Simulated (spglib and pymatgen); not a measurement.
## Tl$_{2}$MoO$_{4}$: one structure

A powder of Tl2MoO4 is trigonal.

Simulated powder pattern, Cu Kα, λ = 1.54184 Å (kinematic, ideal powder, no thermal factors, no anomalous dispersion; the 18 strongest lines at most, above 1 %, up to 2θ = 90°):

| 2θ (°) | I/Imax (%) |
|---|---|
| 19.73 | 7.2 |
| 27.17 | 100 |
| 28.88 | 92 |
| 35.22 | 7.0 |
| 40.07 | 42 |
| 46.91 | 23 |
| 50.14 | 37 |
| 51.19 | 19 |
| 56.03 | 13 |
| 59.84 | 15 |
| 64.26 | 19 |
| 66.92 | 17 |
| 74.48 | 6.9 |
| 75.17 | 11 |
| 79.31 | 10 |
| 81.76 | 10 |
| 82.58 | 10 |
| 89.59 | 7.5 |

Question: Index the lines and give the lattice centring and cell parameters.

Answer: Centring P, a = b = 6.182 Å, c = 8.310 Å, α = β = 90.00°, γ = 120.00°. Lines: 19.73° (0 1 -1 1)+(1 0 -1 1), 27.17° (1 0 -1 2)+(0 1 -1 2), 28.88° (1 1 -2 0), 35.22° (2 0 -2 1)+(0 2 -2 1), 40.07° (0 2 -2 2)+(2 0 -2 2), 46.91° (0 1 -1 4)+(1 0 -1 4), 50.14° (2 1 -3 2)+(1 2 -3 2), 51.19° (3 0 -3 0), 56.03° (2 0 -2 4)+(0 2 -2 4), 59.84° (2 2 -4 0), 64.26° (1 2 -3 4)+(2 1 -3 4), 66.92° (1 3 -4 2)+(3 1 -4 2), 74.48° (4 0 -4 2)+(0 4 -4 2), 75.17° (1 1 -2 6), 79.31° (3 1 -4 4)+(1 3 -4 4), 81.76° (3 2 -5 2)+(2 3 -5 2), 82.58° (4 1 -5 0), 89.59° (3 0 -3 6)+(0 3 -3 6). The structure behind the pattern has space group P-3m1 (No. 164); the lines alone need not fix it.

Coordinates from mp-558755 of the Materials Project (computed, not measured). Analysis: spglib and pymatgen, 0.01 Å.
